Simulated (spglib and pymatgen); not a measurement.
# Rb2NdCl5 in Pnma

Space group Pnma (No. 62); a = 13.192 Å, b = 8.925 Å, c = 8.215 Å, α = β = γ = 90.00°

```csv
atom,site,symmetry,x,y,z
Rb,8d,1,0.1711,0.0051,0.5558
Nd,4c,.m.,0.0049,0.2500,0.0723
Cl,4c,.m.,0.3009,0.2500,0.3446
Cl,4c,.m.,0.1765,0.2500,0.8790
Cl,4c,.m.,0.0100,0.2500,0.4112
Cl,8d,1,0.0728,0.5423,0.1629
```

All Cl atoms are moved by 0.15 Å along [010], the rest is kept.

Problem. What space group results, and how do the sites split?

Solution. Orthorhombic, point group mm2 (order 4, from 8), Pearson symbol oP32. (No energy is implied.) Sites in one of the equivalent settings:

Space group Pna2₁ (No. 33); a = 13.192 Å, b = 8.215 Å, c = 8.925 Å, α = β = γ = 90.00°

```
atom  site  symmetry       x       y       z
----  ----  --------  ------  ------  ------
Rb      4a         1  0.1711  0.5558  0.0051
Rb      4a         1  0.1711  0.5558  0.4949
Nd      4a         1  0.0049  0.0723  0.2500
Cl      4a         1  0.3009  0.3446  0.2332
Cl      4a         1  0.1765  0.8790  0.2332
Cl      4a         1  0.0100  0.4112  0.2332
Cl      4a         1  0.0728  0.1629  0.9409
Cl      4a         1  0.0728  0.1629  0.5255
```

Coordinates from mp-1209524 of the Materials Project (computed, not measured). Analysis: spglib and pymatgen, 0.01 Å.
